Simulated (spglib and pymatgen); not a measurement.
Space group Pnma (No. 62); a = 7.0447 Å, b = 9.9760 Å, c = 7.0192 Å, α = β = γ = 90.00°

```json
[
 {"atom": "Ba", "site": "4c", "symmetry": ".m.", "x": "0.0372", "y": "0.2500", "z": "0.0070"},
 {"atom": "Hf", "site": "4b", "symmetry": "-1", "x": "0.0000", "y": "0.0000", "z": "0.5000"},
 {"atom": "S", "site": "4c", "symmetry": ".m.", "x": "0.0022", "y": "0.7500", "z": "0.4468"},
 {"atom": "S", "site": "8d", "symmetry": "1", "x": "0.2842", "y": "0.0276", "z": "0.2838"}
]
```

All S atoms are moved by 0.15 Å along [110], the rest is kept.

Q: Give the symmetry of the changed crystal and its independent sites.

A: Monoclinic, point group m (order 2, from 8), Pearson symbol mP20. Geometry alone; nothing is said of energy. Sites in one of the equivalent settings:

Space group Pc (No. 7); a = 9.976 Å, b = 7.019 Å, c = 7.045 Å, α = β = γ = 90.00°

```
atom  site  symmetry       x       y       z
----  ----  --------  ------  ------  ------
Ba      2a         1  0.2500  0.2430  0.5372
Ba      2a         1  0.7500  0.2570  0.4628
Hf      2a         1  0.0000  0.2500  0.0000
Hf      2a         1  0.5000  0.7500  0.5000
S       2a         1  0.2623  0.3032  0.0101
S       2a         1  0.7623  0.1968  0.0145
S       2a         1  0.9847  0.5337  0.2281
S       2a         1  0.0399  0.0337  0.2965
S       2a         1  0.5399  0.5337  0.2281
S       2a         1  0.4847  0.0337  0.2965
```

The structure is the DFT-relaxed one (GGA, GGA+U or r2SCAN) of Materials Project entry mp-1105549. (spglib and pymatgen; tolerance 0.01 Å.)
